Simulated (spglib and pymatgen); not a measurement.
Simulated powder pattern, Cu Kα, λ = 1.54184 Å (kinematic, ideal powder, no thermal factors, no anomalous dispersion; the 14 strongest lines at most, above 1 %, up to 2θ = 90°):

| 2θ (°) | I/Imax (%) |
|---|---|
| 10.72 | 71 |
| 21.54 | 22 |
| 21.57 | 45 |
| 24.15 | 48 |
| 30.67 | 100 |
| 30.69 | 50 |
| 32.60 | 23 |
| 37.81 | 66 |
| 43.96 | 22 |
| 49.42 | 23 |
| 49.46 | 23 |
| 49.47 | 23 |
| 54.55 | 21 |
| 68.26 | 27 |

Question: To which candidate does the pattern belong?
(A) Sm(CoB)2, I4/mmm (No. 139), a = b = 3.5553 Å, c = 9.7121 Å, α = β = γ = 90.00°
(B) SmBRh3, Pm-3m (No. 221), a = b = c = 4.2088 Å, α = β = γ = 90.00°
(C) CaSmB12, P4/mmm (No. 123), a = b = 4.1198 Å, c = 8.2499 Å, α = β = γ = 90.00°
(D) Ca(BC)2, I4/mcm (No. 140), a = b = 5.3482 Å, c = 7.4078 Å, α = β = γ = 90.00°

Answer: C, CaSmB12, P4/mmm (No. 123), a = b = 4.1198 Å, c = 8.2499 Å, α = β = γ = 90.00°

Other candidates: Sm(CoB)2, DFT-relaxed, Materials Project mp-4073; Ca(BC)2, DFT-relaxed, Materials Project mp-10289; SmBRh3, DFT-relaxed, Materials Project mp-4982.

Structure: Materials Project mp-1227050, relaxed with DFT. (spglib and pymatgen; tolerance 0.01 Å.)
